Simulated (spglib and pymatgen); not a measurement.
## Ca(GaP)2: a form to analyse

Space group P6₃/mmc (No. 194); a = b = 3.8409 Å, c = 16.4000 Å, α = β = 90.00°, γ = 120.00°

| atom | site | symmetry | x | y | z |
|---|---|---|---|---|---|
| Ca | 2a | -3m. | 0.0000 | 0.0000 | 0.0000 |
| Ga | 4f | 3m. | 0.3333 | 0.6667 | 0.1755 |
| P | 4f | 3m. | 0.6667 | 0.3333 | 0.1155 |

Question: Which reflections appear in the electron diffraction pattern down [211]?

Answer: one of each Friedel pair, out to 0.97 1/Å (kinematic intensities, thin crystal, no double diffraction; above 0.5 % of the strongest):

```
hkl      g (1/Å)  d (Å)  I (%)
-------  -------  -----  -----
1 -1 -1    0.307  3.260    5.0
0 1 -1     0.307  3.260    5.0
1 0 -2     0.324  3.082     26
1 -2 0     0.521  1.920    100
2 -2 -2    0.614  1.630    7.5
0 2 -2     0.614  1.630    7.5
2 0 -4     0.649  1.541     11
2 -3 -1    0.798  1.254    1.8
1 -3 1     0.798  1.254    1.8
3 -2 -4    0.832  1.202    5.9
1 2 -4     0.832  1.202    5.9
3 -1 -5    0.852  1.174    1.1
2 1 -5     0.852  1.174    1.1
3 0 -6     0.973  1.027    7.8
```

Coordinates from mp-1078849 of the Materials Project (computed, not measured). Worked out with spglib and pymatgen to 0.01 Å.
